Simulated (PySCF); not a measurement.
Gas-phase reaction: CCl4 + 2 CH3 ⇌ C3H6 (propylene) + 2 Cl2

Method: PySCF energies (xtb for GFN2) plus ideal-gas RRHO corrections (1 bar). Table values come from the NASA 1993 polynomials. † marks an energy on the PBE0/def2-TZVP geometry and frequencies; other levels use their own. MP2 and CCSD(T) freeze the core. 6-31G* has spherical d functions here. Open shells (unrestricted): CH3 (multiplicity 2); the rest are closed-shell singlets. GFN2 has no spin-polarisation term. MP2 isn't extrapolated to the basis-set limit. CCSD(T) isn't extrapolated to the basis-set limit.

Levels: a) CCSD(T)/def2-SVP†; b) CCSD(T)/def2-TZVPP†; c) HF/6-31G*; d) MP2/def2-SVP†; e) GFN2-xTB.

### Question
Order the levels by the distance of their ΔH°(298 K) from the table for this reaction, closest first.

### Answer
b (+12 kJ), a (+31 kJ), d (+57 kJ), c (+123 kJ), e (-195 kJ)

The table gives -178 kJ. The order holds for this reaction alone, and for the 1993 entries, some of which have been revised since.
